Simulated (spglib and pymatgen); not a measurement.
## CsLiCl$_{2}$: one structure

A powder of CsLiCl2 is tetragonal.

Simulated powder pattern, Ag Kα, λ = 0.560885 Å (kinematic, ideal powder, no thermal factors, no anomalous dispersion; the 18 strongest lines at most, above 1 %, up to 2θ = 30°):

| 2θ (°) | I/Imax (%) |
|---|---|
| 6.80 | 25 |
| 7.39 | 89 |
| 9.28 | 64 |
| 9.46 | 19 |
| 9.89 | 52 |
| 10.21 | 47 |
| 11.52 | 100 |
| 12.15 | 19 |
| 13.14 | 62 |
| 13.82 | 30 |
| 15.09 | 33 |
| 15.14 | 16 |
| 16.67 | 47 |
| 18.63 | 23 |
| 19.45 | 34 |
| 21.29 | 23 |
| 21.96 | 31 |
| 27.06 | 25 |

Task: Index the lines and give the lattice centring and cell parameters.

Result: Centring P, a = b = 4.9010 Å, c = 9.4547 Å, α = β = γ = 90.00°. Lines: 6.80° (002), 7.39° (101), 9.28° (110), 9.46° (102), 9.89° (111), 10.21° (003), 11.52° (112), 12.15° (103), 13.14° (200), 13.82° (113), 15.09° (211), 15.14° (104), 16.67° (203), 18.63° (220), 19.45° (115), 21.29° (223), 21.96° (312), 27.06° (315). The structure behind the pattern has space group P4/nmm, origin choice 1 (No. 129); the lines alone need not fix it.

Coordinates from mp-23364 of the Materials Project (computed, not measured). (spglib and pymatgen; tolerance 0.01 Å.)
